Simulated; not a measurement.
The lowest singlet and triplet of C2H2 (SMILES [C]=C); geometries from B3LYP-D3(BJ)/def2-TZVP, each state relaxed from the structure named, with no frequency check.
Singlet (charge 0, multiplicity 1):
```
atom    x (Å)    y (Å)    z (Å)
----  -------  -------  -------
C      0.8163  -0.0092  -0.0001
C     -0.4744   0.0053   0.0000
H     -1.0152   0.9487  -0.0006
H     -1.0362  -0.9257   0.0008
```

A positive gap puts the triplet lower; no zero-point energy. R- takes a restricted singlet. The triplet is unrestricted in single-reference levels. Active spaces average the two states.

Cores are frozen in the correlated methods.

The values were computed with an electronic-structure code. Values without a source in brackets are computed.

R-PBE/def2-TZVPP gives -44.04 kcal/mol for the gap E(singlet) − E(triplet), vertical, at the singlet's geometry.

Q: Predict the shift from PBE, with its sign, for: R-r2SCAN/def2-TZVPP, R-PBE0/def2-TZVPP, R-wB97M-V/def2-TZVPP, R-B2PLYP/def2-TZVPP, R-MP2/cc-pVQZ, R-CCSD(T)/cc-pVQZ, SC-NEVPT2 on SA-CASSCF(4,4)/cc-pVQZ, FIC-MRCISD+Q on SA-CASSCF(4,4)/cc-pVQZ.

A: R-r2SCAN/def2-TZVPP 6.80; R-PBE0/def2-TZVPP 2.19; R-wB97M-V/def2-TZVPP -8.62; R-B2PLYP/def2-TZVPP -3.68; R-MP2/cc-pVQZ -7.55; R-CCSD(T)/cc-pVQZ -3.09; SC-NEVPT2 on SA-CASSCF(4,4)/cc-pVQZ -4.06; FIC-MRCISD+Q on SA-CASSCF(4,4)/cc-pVQZ -3.20 kcal/mol. 2 of 8 lie above PBE; the widest gap is to R-wB97M-V/def2-TZVPP.

Doubts at one or more of the structures used: a restricted determinant that unrestricted orbitals would lower (R-MP2/cc-pVQZ, R-CCSD(T)/cc-pVQZ); a spin-contaminated determinant (R-MP2/cc-pVQZ, R-CCSD(T)/cc-pVQZ); T1 above 0.05 (R-CCSD(T)/cc-pVQZ).
